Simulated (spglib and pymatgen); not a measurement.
## Tm4Zn5Ge6: a form to analyse

Space group Cmc2₁ (No. 36); a = 4.1689 Å, b = 18.3126 Å, c = 15.0966 Å, α = β = γ = 90.00°

```json
[
 {"atom": "Tm", "site": "4a", "symmetry": "m..", "x": "0.0000", "y": "0.0322", "z": "0.7630"},
 {"atom": "Tm", "site": "4a", "symmetry": "m..", "x": "0.0000", "y": "0.1681", "z": "0.3037"},
 {"atom": "Tm", "site": "4a", "symmetry": "m..", "x": "0.0000", "y": "0.1752", "z": "0.9448"},
 {"atom": "Tm", "site": "4a", "symmetry": "m..", "x": "0.0000", "y": "0.0170", "z": "0.5003"},
 {"atom": "Zn", "site": "4a", "symmetry": "m..", "x": "0.0000", "y": "0.5651", "z": "0.1850"},
 {"atom": "Zn", "site": "4a", "symmetry": "m..", "x": "0.0000", "y": "0.1515", "z": "0.6268"},
 {"atom": "Zn", "site": "4a", "symmetry": "m..", "x": "0.0000", "y": "0.6502", "z": "0.4813"},
 {"atom": "Zn", "site": "4a", "symmetry": "m..", "x": "0.0000", "y": "0.6993", "z": "0.1248"},
 {"atom": "Zn", "site": "4a", "symmetry": "m..", "x": "0.0000", "y": "0.3453", "z": "0.2728"},
 {"atom": "Ge", "site": "4a", "symmetry": "m..", "x": "0.0000", "y": "0.2279", "z": "0.7656"},
 {"atom": "Ge", "site": "4a", "symmetry": "m..", "x": "0.0000", "y": "0.4312", "z": "0.4062"},
 {"atom": "Ge", "site": "4a", "symmetry": "m..", "x": "0.0000", "y": "0.2234", "z": "0.4861"},
 {"atom": "Ge", "site": "4a", "symmetry": "m..", "x": "0.0000", "y": "0.5603", "z": "0.3542"},
 {"atom": "Ge", "site": "4a", "symmetry": "m..", "x": "0.0000", "y": "0.4333", "z": "0.1291"},
 {"atom": "Ge", "site": "4a", "symmetry": "m..", "x": "0.0000", "y": "0.1131", "z": "0.1176"}
]
```

Question: Which lines does a powder of this crystal give with neutron radiation (λ = 1.5401 Å)?

Answer: Simulated powder pattern, neutron, λ = 1.5401 Å (kinematic, ideal powder, no thermal factors, coherent scattering alone; the 30 strongest lines at most, above 1 %, up to 2θ = 90°):

```
2θ (°)  d (Å)  I/Imax (%)             hkl
------  -----  ----------  --------------
26.53   3.356          16           (131)
30.67   2.912          18           (044)
32.33   2.766          31           (114)
32.50   2.751          20           (150)
33.06   2.707          25           (151)
34.66   2.585          19           (152)
35.25   2.543          24           (134)
35.64   2.516          21           (006)
37.20   2.414         100           (153)
40.53   2.223          19           (154)
43.04   2.099          16           (027)
43.36   2.084          75           (200)
44.63   2.028          16           (173)
47.53   1.911          52           (174)
49.81   1.829          18           (190)
49.84   1.828          45           (137)
53.16   1.721          27        (0 10 3)
57.34   1.605          19     (206)+(068)
62.75   1.479          19     (227)+(196)
70.94   1.327          35        (2 10 3)
71.80   1.313          18           (198)
75.49   1.258          34  (353)+(0 0 12)
75.59   1.257          21  (1 11 7)+(249)
76.23   1.248          17        (1 7 10)
76.36   1.246          18        (0 12 7)
77.66   1.228          25        (1 5 11)
82.18   1.172          23        (1 15 0)
82.57   1.167          24           (374)
84.32   1.147          22           (337)
87.66   1.112          22        (2 4 11)
```

The structure is the DFT-relaxed one (GGA, GGA+U or r2SCAN) of Materials Project entry mp-16189. Analysis: spglib and pymatgen, 0.01 Å.
